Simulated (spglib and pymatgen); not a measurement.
**NaP₁₅: a form to analyse**

Space group P-1 (No. 2); a = 7.122 Å, b = 9.210 Å, c = 11.751 Å, α = 92.56°, β = 98.99°, γ = 108.29°

| atom | site | symmetry | x | y | z |
|---|---|---|---|---|---|
| Na | 2i | 1 | 0.2099 | 0.2127 | 0.9974 |
| P | 2i | 1 | 0.3387 | 0.6871 | 0.4273 |
| P | 2i | 1 | 0.2935 | 0.8643 | 0.1685 |
| P | 2i | 1 | 0.6592 | 0.1924 | 0.1458 |
| P | 2i | 1 | 0.2579 | 0.4835 | 0.1691 |
| P | 2i | 1 | 0.4737 | 0.0794 | 0.2719 |
| P | 2i | 1 | 0.4926 | 0.7183 | 0.1704 |
| P | 2i | 1 | 0.0139 | 0.4433 | 0.8334 |
| P | 2i | 1 | 0.9760 | 0.0987 | 0.3317 |
| P | 2i | 1 | 0.7944 | 0.4031 | 0.2687 |
| P | 2i | 1 | 0.1139 | 0.7567 | 0.2960 |
| P | 2i | 1 | 0.3813 | 0.2361 | 0.6412 |
| P | 2i | 1 | 0.8904 | 0.0876 | 0.1466 |
| P | 2i | 1 | 0.3084 | 0.4550 | 0.3572 |
| P | 2i | 1 | 0.0133 | 0.3367 | 0.3977 |
| P | 2i | 1 | 0.6927 | 0.0112 | 0.3999 |

Primitive lattice vectors (Å):
```
 7.1219   0.0000   0.0000
-2.8905   8.7447   0.0000
-1.8367  -1.1599  11.5480
```

**Question.** Give the reciprocal lattice vectors (with 2π) and the volume of the Brillouin zone.

**Answer.** rows in 1/Å:
```
0.8822  0.2916  0.1696
0.0000  0.7185  0.0722
0.0000  0.0000  0.5441
```

Zone volume 0.3449 Å⁻³.

**Question.** How many irreducible k-points remain of a Γ-centred 4×4×2 mesh, with time reversal?

**Answer.** 20 of 32.

Coordinates from mp-1194653 of the Materials Project (computed, not measured). Worked out with spglib and pymatgen to 0.01 Å.
